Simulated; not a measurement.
Bond stretch in AlH (anion, charge -1), lowest doublet found (which spin is the ground state isn't settled by this scan).

Levels of theory: MRCISD+Q = FIC MRCISD+Q on CASSCF(5,5)/aug-cc-pVTZ, frozen core run with an electronic-structure code; ROCCSD(T) = CCSD(T) on ROHF/aug-cc-pVTZ, frozen core; UMP2 = MP2 on UHF/aug-cc-pVTZ, frozen core run with an electronic-structure code.

Total energies in hartree (comparable only within one method and basis):

```csv
R / Å,MRCISD+Q,ROCCSD(T),UMP2
1.10,-242.41414,-242.41339,-242.38396
1.19,-242.46864,-242.46796,-242.43880
1.27,-242.50145,-242.50083,-242.47190
1.31,-242.51368,-242.51309,-242.48426
1.38,-242.52984,-242.52930,-242.50068
1.44,-242.53945,-242.53894,-242.51051
1.48,-242.54412,-242.54364,-242.51534
1.53,-242.54838,-242.54791,-242.51979
1.58,-242.55117,-242.55071,-242.52278
1.66,-242.55326,-242.55281,-242.52520
1.71,-242.55342,-242.55297,-242.52558
1.80,-242.55209,-242.55162,-242.52467
1.91,-242.54855,-242.54803,-242.52172
2.04,-242.54284,-242.54225,-242.51681
2.21,-242.53440,-242.53366,-242.50756
2.41,-242.52450,-242.52356,-242.49666
2.67,-242.51291,-242.51170,-242.48388
2.99,-242.50121,-242.49968,-242.46815
3.38,-242.49041,-242.48859,-242.45404
3.82,-242.48170,-242.47968,-242.44423
4.38,—,-242.47215,-242.43665
5.18,—,-242.46589,-242.43148
```

Dashes: no converged value, or the column stops at the first point that the program doubted or that broke a chosen test of continuity, which isn't proof of a fault.

The natural occupations jump between 3.82 and 4.38 Å in the active space behind MRCISD+Q. Where the anion isn't bound against loss of the electron, the finite basis alone holds it. The T1 diagnostic of CCSD on the restricted reference of ROCCSD(T) exceeds 0.045 at 3.38 to 5.18 Å. The unrestricted determinant behind UMP2 is spin-contaminated at 1.10 to 1.80, 2.99 to 5.18 Å (<S²> up to 1.7, against 0.75 for a pure doublet).
